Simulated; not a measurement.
# Input and output of a self-consistent single point for GeO2 (P3_121, 9 atoms in the cell) (unnamed code)

Level of theory: HSE06, PAW files made with PBE (plane waves; the unnamed code).

The input file:

Input for the unnamed code:
```yaml
# GeO2
crystal:
  lattice:
    - [4.954535, 0.000000, 0.000000]
    - [-2.477267, 4.290753, 0.000000]
    - [0.000000, 0.000000, 5.637914]
  atoms:
    - { symbol: Ge, position: [0.550650, 0.550650, 0.000000] }
    - { symbol: Ge, position: [0.449350, 0.000000, 0.333333] }
    - { symbol: Ge, position: [0.000000, 0.449350, 0.666667] }
    - { symbol: O, position: [0.304650, 0.395600, 0.756000] }
    - { symbol: O, position: [0.604400, 0.909050, 0.089333] }
    - { symbol: O, position: [0.090950, 0.695350, 0.422667] }
    - { symbol: O, position: [0.395600, 0.304650, 0.244000] }
    - { symbol: O, position: [0.909050, 0.604400, 0.910667] }
    - { symbol: O, position: [0.695350, 0.090950, 0.577333] }
basis:
  ecutwfc: 420.0 eV
kpoints:
  mp_grid:
    grid: [4, 4, 3]
hamiltonian:
  xc: hse06
  pseudopotentials:
    paw: { folder: ./paw }
    kind: paw
scf:
  occupations:
    method: fermi_dirac
    width: 0.01 eV
output:
  forces: true
  eigenvalues: true
  stress: true
```

Output, abridged:

```
WARN the atoms were moved onto the symmetric positions of the space group found under crystal.symmetry.tolerance 1.0e-5 (fractional …
WARN output.stress: scf.convergence.dr2_threshold = 1e-7 eV (the SCF's general default) is looser than the 9e-10 eV advised for a printed stress (1e-10 eV for …
WARN output.stress: scf.exx.energy_threshold = 1e-6 eV is looser than the 9e-8 eV advised for a stress under a hybrid functional (1e-8 eV for each atom of the …
WARN dft: RAYON_NUM_THREADS=1 ignored (pool sized by the plan → 1); use --threads N
Pseudopotentials: kind: paw
Pseudopotential: Ge, paw, valence charge 14
Pseudopotential: O, paw, valence charge 6
Crystal: 9 atoms, lattice volume = 119.855 Å³
Basis set: ecut = 420 eV, 2353 PW (Γ), exchange–correlation on 72×72×80 points (8 copies of the dense FFT grid, shifted against one another)
Bands: 48, of which v1, the nominal top of the filled ones, is band 39 counted from 1 (38 counted from 0)
Symmetry: 6 space group operations
Space group: P3121 (ITA 152), of the structure as read, at distance tolerance 4.9e-5 Å
k-points: 9 of 48 (time reversal used)
PAW frozen core: Ge, regenerated for the run's functional, and the local potential with it
PAW frozen core: O, regenerated for the run's functional, and the local potential with it
Initial density: superposition of atomic densities (chi_scale 0.1, normalization cell, long waves kept (reshape's long-wave potential 0.04 eV rms))
Initial wavefunctions: pseudopotential atomic-orbital guess
Eigensolver: davidson
Functional: x = pbe(κ = 0.804, μ = 0.2195149727645171), c = pbe(β = 0.06672455060314922), warm-up for x = pbe(κ = 0.804, μ = 0.2195149727645171) + 0.25 (exact − pbe) at short range (hse, ω = 0.20786987370883472 Å⁻¹), c = pbe(β = [...]
   [... inner SCF lines left out ...]
SCF 1 stopped early in 6 iterations: F = -16288.861156 eV  dr2 = 4.92e-5
Functional: x = pbe(κ = 0.804, μ = 0.2195149727645171) + 0.25 (exact − pbe) at short range (hse, ω = 0.20786987370883472 Å⁻¹), c = pbe(β = 0.06672455060314922); HSE06 as pw.x's `hse` composes it (authors' and Libxc's form: `xc: wpbeh`)
Exchange kernel: α = 0.2500, screened, ω = 0.2079 Å⁻¹, Wigner–Seitz truncation, v(0) = 1042.6422 eV·Å³, q-mesh 4×4×3, nearest image of the exchange supercell L = 16.91 Å, pair-density grid 24×24×27, without the augmentation charges, whose exchange [...]
SCF 2 stopped early in 5 iterations: F = -16290.778058 eV  dr2 = 5.85e-6
hybrid outer 1: dexx = +3.664e-2 eV, tail = 2.79e-4 eV
Exchange kernel: α = 0.2500, screened, ω = 0.2079 Å⁻¹, Wigner–Seitz truncation, v(0) = 1042.6422 eV·Å³, q-mesh 4×4×3, nearest image of the exchange supercell L = 16.91 Å, pair-density grid 24×24×27, without the augmentation charges, whose exchange [...]
SCF 3 converged in 4 iterations: F = -16290.778334 eV  dr2 = 2.25e-9
hybrid outer 2: dexx = +1.295e-6 eV, tail = 5.69e-8 eV, Δε = 4.29e-3 eV (about 1.10e-4 eV left of the loop's levels), ΔF = 5.99e-3 eV/Å (tail 6.85e-4)
hybrid SCF converged: 2 outer / 9 inner (+6 warm-up), last move |dexx| = 1.29e-6 eV, tail = 5.69e-8 eV
Stability not checked (fock_operator)
Free energy (F): -16290.778334 eV
Frozen-core exchange: fock
Harris-Foulkes:  -16290.778334 eV  (|F-HF|=1.67e-9)
Internal energy: -16290.778334 eV  (E = F + TS)
E sigma→0 (E₀):  -16290.778334 eV
Fermi energy:    5.373720 eV
--- Per-component energies (eV) ---
  E_band       = -872.160006
  E_kinetic    = 1298.842555
  E_local      = -10038.651365  (includes V_loc(G=0)·N_el)
  E_nonlocal   = 985.181540
  E_hartree    = 4499.823694
  E_xc         = -512.633339
  E_vxc        = -586.921176  (∫ρ·V_xc dr)
  E_exx        = -282.819082  (= α·E_x^exact, valence–valence)
  E_paw        = -6889.423496  (= ΣΔE_a)
  E_vpaw       = -964.625826  (= ΣTr[D̂ρ^β])
  E_aug_tail   = 0.004675  (compensation charges beyond the density's cutoff)
  E_ewald      = -5349.847455
  E_core_change = -1.256061  (= ΣΔE_core)
  E_smearing   = -0.000000  (= −TS)
  E_closure    = 0.000001  (closes the sum)
  Σ components = -16290.778334   (vs F -16290.778334, Δ=-1.82e-12)
--- Forces (eV/Å), atoms counted from 1 ---
  atom   1  Ge    -0.01317627    -0.02282197    -0.00000000
  atom   2  Ge     0.02635254    -0.00000000     0.00000000
  atom   3  Ge    -0.01317627     0.02282197     0.00000000
  atom   4  O      0.03692782    -0.02138040    -0.00486717
  atom   5  O      0.00005206     0.04267063    -0.00486717
  atom   6  O     -0.03697988    -0.02129023    -0.00486717
  atom   7  O     -0.03697987     0.02129023     0.00486717
  atom   8  O      0.03692782     0.02138039     0.00486717
  atom   9  O      0.00005205    -0.04267063     0.00486717
  max |Σ_I F_I| component: 3.47e-17 eV/Å
--- Stress (GPa, compression-positive) ---
        2.637341      -0.000000       0.000000
       -0.000000       2.637341      -0.000000
        0.000000      -0.000000       2.591913
  P = ⅓ Tr σ = 2.6222 GPa (26.222 kbar)
  The stress holds the Pulay correction. Without it, at fixed plane waves, as pw.x and ABINIT print it: P = 2.2313 GPa
--- Band table (eV; the first three rows and the last of 9) ---
  k-point 0: bands = ["-22.9093", "-22.9054", "-22.9054", "-22.8197", "-22.8197", "-22.6316", "-22.6316", "-22.6195", "-22.6000", "-22.4956", "-22.4778", "-22.4778", "-22.4617", "-22.4617", "-22.4315", "-17.7748", "-15.8951", "-15.8951", "-15.0467", [...]
  k-point 1: bands = ["-22.9086", "-22.9071", "-22.9041", "-22.8683", "-22.7385", "-22.6566", "-22.6340", "-22.6215", "-22.6068", "-22.4907", "-22.4904", "-22.4793", "-22.4549", "-22.4525", "-22.4367", "-17.5020", "-16.7815", "-15.2666", "-15.0315", [...]
  k-point 2: bands = ["-22.9075", "-22.8984", "-22.8963", "-22.8246", "-22.8066", "-22.6625", "-22.6300", "-22.6188", "-22.6034", "-22.4916", "-22.4791", "-22.4745", "-22.4634", "-22.4616", "-22.4361", "-17.5330", "-16.0885", "-15.8581", "-15.1336", [...]
  k-point 8: bands = ["-22.9037", "-22.8939", "-22.8820", "-22.8416", "-22.7766", "-22.6944", "-22.6255", "-22.6213", "-22.6153", "-22.4847", "-22.4789", "-22.4759", "-22.4624", "-22.4586", "-22.4469", "-17.0372", "-16.4961", "-15.8511", "-15.2158", [...]
```

The run converged, with 15 iterations in all over 3 SCF loops.

The starting cell comes from a database of computed structures (which also holds hypothetical and non-ambient phases and stackings), without a prior relaxation at this level. Its lattice was rescaled by a random factor within 2.5 % of one. The unnamed code's pressure includes its estimate of the finite-basis (Pulay) stress.

Cost on one core of a shared machine: roughly 40 s.
